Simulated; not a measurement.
# Worked sum: energy change on adding H to slab B from H2 (gas)

This concerns the energy change on adding H to slab B from H2 (gas). Reaction: cell B + 1/2 H2 (gas) → cell A. A negative value means that the right-hand side lies lower.

A: a layer of MoS2 (R3m), 49 atoms, hexagonal cell of 12.61 Å (137.8 Å²), symmetry Amm2 within 0.02 Å, 3.2 Å thick under 16 Å of vacuum, in-plane vectors held at the crystal's; planes from bottom to top: S16 | Mo16H | S16; added, foreign or displaced atoms, within the planes: H bound to 3 Mo at 1.88–1.90 Å; the host is a cell whose start was taken from, or built on, an entry of a structure database, and that this text hasn't matched to a measured one; against B it holds H more, on a cell with 16 atoms a plane. Spin state of A with PBE: net moment 1.0 μB a cell.

B: a layer of MoS2 (R3m), 48 atoms, hexagonal cell of 12.61 Å (137.8 Å²), symmetry P-6m2 within 0.02 Å, 3.1 Å thick under 16 Å of vacuum, in-plane vectors held at the crystal's; planes from bottom to top: S16 | Mo16 | S16; all atoms within 0.5 Å of the crystal's sites, so no reconstruction; the host is a cell whose start was taken from, or built on, an entry of a structure database, and that this text hasn't matched to a measured one; spin state with PBE: run without spin.

Setting: static, neutral cells (PAW) whose structures rest at the PBE+D3(BJ) level. The program runs with its default PAW set. Other levels take these structures. The lattices are those relaxed with PBE+D3(BJ), so at other levels the solids can be strained. Larger cells are relaxed from a start prepared with the learned potential CHGNet till forces fall under 0.03 eV/Å, which some starts already meet. A dispersion term (D3(BJ), or D4 for r2SCAN) was computed beside these levels and is taken off wherever the name lacks it. Space groups of crystals are read within 0.01 Å. No Hubbard U is applied. No search over spin orders was made beyond those shown. Cell A has symmetry Amm2 within 0.02 Å and got no random move, so less symmetric positions, which may lie lower, weren't tried.

Total energies of the cells in eV, at zero smearing width. They compare only within one column; the weights balance every element.

```json
[
 {"cell": "A: MoS2(0001) layer with H", "atoms": "49", "weight": "+1", "PBE": "-108218.90306"},
 {"cell": "B: MoS2(0001) layer", "atoms": "48", "weight": "−1", "PBE": "-108204.89941"},
 {"cell": "H2 (gas)", "atoms": "2", "weight": "−1/2", "PBE": "-31.74439"}
]
```

PBE: (-108218.90306) − (-108204.89941) − 1/2 × (-31.74439) = 1.869 eV.

What follows from the PBE value: Per mole of the reaction as written, 1.869 eV × 96.485 = 180.3 kJ.
